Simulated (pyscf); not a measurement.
A first-order saddle from PySCF, ωB97X-D3(BJ)/def2-SVP:

```xyz
20

Nb    -2.5869     0.0551    -0.8103
F     -1.4265     0.0582     0.8461
F     -3.2295     0.1841    -2.5240
F     -4.0423    -0.4979     0.1695
F     -1.9996    -1.7017    -1.0421
F     -2.9210     1.8474    -0.4317
Si     0.5618     0.2434     0.8839
Cl    -0.3175     0.7464    -1.5061
C      2.1536     0.8844     0.1195
C      0.6740    -1.6065     1.0364
C      0.2550     1.3284     2.3709
H      2.9430     0.7709     0.8846
H      2.0870     1.9506    -0.1449
H      2.4477     0.3181    -0.7760
H      0.4739    -2.0675     0.0565
H     -0.0553    -2.0050     1.7554
H      1.6923    -1.8918     1.3456
H     -0.4378     0.8657     3.0876
H      1.2084     1.5630     2.8701
H     -0.1907     2.2809     2.0388
```
Charge 0, spin multiplicity 1.

Surface: singlet, charge 0. Lowest wavenumbers (cm⁻¹): 192i, 24, 34, 77, 123.

Question: Which two sides does it connect, and which bonds change?

Answer: `[F][Nb]([F])([F])([F])[F]` + `[CH3][Si]([CH3])([CH3])[Cl]` ⇌ `[F][Nb]([F])([F])([F])[Cl]` + `[CH3][Si]([CH3])([CH3])[F]`, a four-centre exchange read from left to right: F–Nb, Cl–Si broken and Cl–Nb, F–Si formed. At ωB97M-D3(BJ)/def2-TZVP it lies +41.4 kJ/mol from the left side and +49.5 kJ/mol from the right (each side as separated species at their lowest minima found). On the reactant side the descent ends in an adduct with a Cl–Nb contact, 59.5 kJ/mol under the separated species and 85.3 kJ/mol under the saddle at ωB97X-D3(BJ)/def2-TZVP. On the product side the descent ends in an adduct with a F–Nb contact (not fully relaxed), 63.8 kJ/mol under the separated species and 101.6 kJ/mol under the saddle at ωB97X-D3(BJ)/def2-TZVP. What is counted as formed (Cl–Nb) is already present as a longer contact in the reactant adduct; forming that adduct is a step of its own. What is counted as broken (F–Nb) persists as a longer contact in the product adduct; parting that adduct is a step of its own. At ωB97X-D3(BJ)/def2-TZVP the barrier from the zero used here is 25.8 kJ/mol. This is the saddle that the search found; another between the same sides may lie lower. Elements past Kr carry the def2 core potentials, without spin-orbit coupling.
